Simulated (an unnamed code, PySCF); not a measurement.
This unnamed-code input computes a PBE0/def2-TZVPD energy:

Input for the unnamed code:
```yaml
crystal:
  periodic: [false, false, false]
  atoms:
    - {symbol: Si, position_ang: [-1.11901069, -0.04750301, -0.00875734]}
    - {symbol: Si, position_ang: [1.11901069, 0.04750301, 0.00875734]}
    - {symbol: H, position_ang: [-1.90581673, 1.18910976, -0.10200097]}
    - {symbol: H, position_ang: [-1.79955138, -1.34640597, 0.07300289]}
    - {symbol: H, position_ang: [1.90581673, -1.18910976, 0.10200097]}
    - {symbol: H, position_ang: [1.79955138, 1.34640597, -0.07300289]}
basis:
  gaussian:
    orbitals: def2-TZVPD
hamiltonian:
  xc: {name: PBE0}
total_charge: 1
magnetization: {spin_polarized: true, initial_magnetization: 1}
output: {forces: true}
```

Write an input for the same energy in PySCF and say what it gives.


```python
from pyscf import gto, scf, dft

mol = gto.M(
    atom='''
    Si   -1.11901069   -0.04750301   -0.00875734
    Si    1.11901069    0.04750301    0.00875734
    H    -1.90581673    1.18910976   -0.10200097
    H    -1.79955138   -1.34640597    0.07300289
    H     1.90581673   -1.18910976    0.10200097
    H     1.79955138    1.34640597   -0.07300289
    ''',
    basis='def2-tzvpd',
    charge=1,
    spin=1,
    verbose=4,
)

mf = dft.UKS(mol, xc='pbe0').density_fit(auxbasis='def2-universal-jkfit')
mf.grids.level = 3
mf.conv_tol = 1e-9
mf.max_cycle = 100
mf.max_memory = 1500
mf.kernel()
if not mf.converged:
    mf = mf.newton()
    mf.kernel(mf.make_rdm1())
for _ in range(2):
    mo, _, stable, _ = mf.stability(return_status=True)
    if stable:
        break
    mf.kernel(mf.make_rdm1(mo, mf.mo_occ))
mf.analyze()
```
It gives -580.79623 Eh, and the unnamed code -580.79616 Eh, a difference of 0.07 mEh, from the treatment of integrals and grids.
